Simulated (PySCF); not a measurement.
Gas-phase reaction: SnF3 + HCl + 2 H → SnH3Cl + 3 F

Computed with PySCF and rigid-rotor harmonic-oscillator thermochemistry at 1 bar. † marks an energy on the PBE0/def2-TZVP geometry and frequencies; other levels use their own. MP2 freezes the core. Open shells (unrestricted): SnF3 (multiplicity 2), H (multiplicity 2), F (multiplicity 2, electronic degeneracy 6); the rest are closed-shell singlets. Spin-orbit splitting is ignored; it lowers the true energy and changes the entropy of F. Sn: scalar-relativistic def2 core potential, no spin-orbit coupling. SnF3, SnH3Cl: computed as isolated molecules; such fragments, hydroxides, amides, oligomers or adducts are transient or little studied in the gas. MP2 isn't extrapolated to the basis-set limit; its ΔH°(298 K) is 595.6 kJ in def2-SVP and 643.7 kJ in def2-TZVPP. The harmonic model lacks anharmonicity and excited electronic states, which grow with temperature; levels with a mode under 35 cm⁻¹ are left out.

| level | ΔE electronic, kJ | ΔH°(298 K), kJ | ΔS°(298 K), J/K | ΔG°(1800 K), kJ |
|---|---|---|---|---|
| M06-2X/def2-TZVP† | 591 | 609 | 25 | 576 |
| MP2/def2-TZVPP† | 625 | 644 | 25 | 610 |
| PBE/def2-SVP | 620 | 637 | 22 | 609 |
| PBE/def2-TZVP† | 644 | 662 | 25 | 629 |
| LDA/def2-TZVP† | 755 | 773 | 25 | 740 |
ΔH° is lowest at M06-2X/def2-TZVP† and highest at LDA/def2-TZVP†. No reference value is set beside these.
